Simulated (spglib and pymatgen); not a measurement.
Simulated powder pattern, Co Kα, λ = 1.79026 Å (kinematic, ideal powder, no thermal factors, no anomalous dispersion; the 14 strongest lines at most, above 1 %, up to 2θ = 90°):

```
2θ (°)  I/Imax (%)
------  ----------
23.56           72
25.59           49
25.65          100
25.77           50
32.40           99
40.33           22
40.57           20
48.79           57
49.10           55
64.72           18
65.07           17
67.84           34
75.52           17
83.52           20
```

Task: To which candidate does the pattern belong?
(A) Li2GeF6, P4₂/mnm (No. 136), a = b = 4.5379 Å, c = 8.7233 Å, α = β = γ = 90.00°
(B) Rb3CrF7, P4/mbm (No. 127), a = b = 8.0398 Å, c = 5.8180 Å, α = β = γ = 90.00°
(C) Li2CrCl4, C2/m (No. 12), a = 7.4871 Å, b = 10.1544 Å, c = 3.7978 Å, α = γ = 90.00°, β = 95.47°
(D) Li2CrF6, P2₁/c (No. 14), a = 4.5339 Å, b = 4.5405 Å, c = 9.8391 Å, α = γ = 90.00°, β = 116.95°

Result: D, Li2CrF6, P2₁/c (No. 14), a = 4.5339 Å, b = 4.5405 Å, c = 9.8391 Å, α = γ = 90.00°, β = 116.95°

Other candidates: Li2CrCl4, DFT-relaxed, Materials Project mp-567474; Li2GeF6, DFT-relaxed, Materials Project mp-7791; Rb3CrF7, DFT-relaxed, Materials Project mp-20919.

Coordinates from mp-555112 of the Materials Project (computed, not measured). Analysis: spglib and pymatgen, 0.01 Å.
